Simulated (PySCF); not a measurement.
Gas-phase reaction: 2 CF4 + CH2FCF3 → 2 C2HF5 + F2

Method: PySCF energies plus ideal-gas RRHO corrections (1 bar). † marks an energy on the PBE0/def2-TZVP geometry and frequencies; other levels use their own. CCSD(T) freezes the core. 6-31G* has spherical d functions here. All species are closed-shell singlets. B3LYP is the form with VWN-RPA correlation. CCSD(T) isn't extrapolated to the basis-set limit.

```json
[
 {"level": "B3LYP/6-31G*", "ΔH°(298 K), kJ": "553"},
 {"level": "CCSD(T)/def2-SVP†", "ΔH°(298 K), kJ": "575"},
 {"level": "HF/6-31G*", "ΔH°(298 K), kJ": "[?]"},
 {"level": "PBE/def2-TZVP†", "ΔH°(298 K), kJ": "[?]"},
 {"level": "PBE0/def2-QZVP†", "ΔH°(298 K), kJ": "[?]"},
 {"level": "PBE0/def2-SVP†", "ΔH°(298 K), kJ": "[?]"},
 {"level": "r2SCAN/def2-TZVP†", "ΔH°(298 K), kJ": "555"},
 {"level": "ωB97X-V/def2-TZVP†", "ΔH°(298 K), kJ": "550"}
]
```

**Question.** Some entries are withheld; supply them.

**Answer.** 
- HF/6-31G*, ΔH°(298 K), kJ: 631
- PBE/def2-TZVP†, ΔH°(298 K), kJ: 524
- PBE0/def2-QZVP†, ΔH°(298 K), kJ: 561
- PBE0/def2-SVP†, ΔH°(298 K), kJ: 589
